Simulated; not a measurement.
Input file for the program: R-CCSD(T)/aug-cc-pVDZ on CH3F (SMILES CF) with ghost functions.

Input for the program:
```yaml
crystal:
  periodic: [false, false, false]
  atoms:
    - {symbol: C, position_ang: [-0.30504169, -0.30713043, -0.56976511]}
    - {symbol: F, position_ang: [0.73225846, -0.82943824, 0.19929943]}
    - {symbol: H, position_ang: [0.12062336, 0.35548062, -1.32397518]}
    - {symbol: H, position_ang: [-0.83414113, -1.13267486, -1.04687369]}
    - {symbol: H, position_ang: [-0.97736968, 0.24623938, 0.08610074]}
basis:
  gaussian:
    orbitals: aug-cc-pVDZ
    ghost_atoms:
      - {symbol: As, position_ang: [0.03262900, 0.12905749, 3.20485273]}
      - {symbol: H, position_ang: [0.31196724, -1.36201243, 3.33067916]}
      - {symbol: H, position_ang: [0.09598155, 0.33463393, 4.71637918]}
      - {symbol: H, position_ang: [1.50871141, 0.45856604, 3.03269905]}
magnetization: {spin_polarized: false}
correlation: {method: ccsd_t, electrons: outside_noble_gas}
scf: {lower_state_search: off}
```

The log:

```
WARN dft: RAYON_NUM_THREADS=1 ignored (pool sized by the plan → 1); use --threads N
Functional definition: HF
these checks for a lower state are left out or cut short: stability, starts, cluster_reference, orbital_swaps, neighbouring_geometries, increment
integrals: 0.27 GiB planned
1147 factors; integrals over basis functions are off by at most 1.1e-3 eV
mean field: 0.27 GiB planned
mean field evaluation 1: about -3783.0146 eV, gradient 2.0e1 eV
mean field evaluation 2: about -3783.0150 eV, gradient 2.0e1 eV
mean field evaluation 4: about -3783.9340 eV, gradient 2.4e0 eV
mean field evaluation 8: about -3783.9479 eV, gradient 3.3e-5 eV
mean field -3783.94793059 eV, -139.0575215973 hartree, gradient 1.2e-6 eV, S^2 0.000000; 0 other end points of the search recorded, 0 dependent functions left out
2 core orbitals not correlated
reference -3783.94793059 eV, -139.0575215973 hartree; 7, 7 occupied and 127, 127 virtual orbitals, 1147 factors
second order -9.79077011 eV of doubles, -0.00000000 eV of singles
coupled cluster: 0.81 GiB planned
cycle   1  -10.05169885 eV  change   -2.6e-1 eV  update   7.0e-2
cycle   2  -10.28686378 eV  change   -2.4e-1 eV  update   2.0e-2
cycle   3  -10.35027012 eV  change   -6.3e-2 eV  update   9.5e-3
cycle   4  -10.34808177 eV  change    2.2e-3 eV  update   1.6e-3
cycle   5  -10.34755913 eV  change    5.2e-4 eV  update   6.0e-4
cycle   6  -10.34782691 eV  change   -2.7e-4 eV  update   1.6e-4
cycle   7  -10.34783526 eV  change   -8.4e-6 eV  update   5.0e-5
cycle   8  -10.34781620 eV  change    1.9e-5 eV  update   1.6e-5
cycle   9  -10.34781753 eV  change   -1.3e-6 eV  update   5.0e-6
perturbative correction -0.25352163 eV, -0.0093167482 hartree
Total energy: -3794.54926975 eV, -139.4471136256 hartree
Checks for a lower state left out: stability, starts, cluster_reference, orbital_swaps, neighbouring_geometries, increment
```

The calculation finished and met its thresholds.

Cost: roughly 16 core-seconds.
